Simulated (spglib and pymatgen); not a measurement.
EuCuGe: orthorhombic, a = 22.4792 Å, b = 4.5010 Å, c = 7.6376 Å, α = 90.00°, β = 90.00°, γ = 90.00°.

Question: Give the spacings of the planes (-1 1 2) and (-1 1 1) and the angle between them.

Answer: d(-1 1 2) = 2.888 Å, d(-1 1 1) = 3.821 Å, angle between normals 19.1°; both lie in the zone [-1 -1 0].

Question: Compute d for (-1 3 2) and (0 -1 2) and their interplanar angle.

Answer: d(-1 3 2) = 1.394 Å, d(0 -1 2) = 2.912 Å, angle between normals 108.8°; both lie in the zone [821].

Question: Give the spacings of the planes (-1 2 0) and (1 -1 0) and the angle between them.

Answer: d(-1 2 0) = 2.239 Å, d(1 -1 0) = 4.413 Å, angle between normals 174.4°; both lie in the zone [0 0 -1].

The structure is the DFT-relaxed one (GGA, GGA+U or r2SCAN) of Materials Project entry mp-1198564. Analysis: spglib and pymatgen, 0.01 Å.
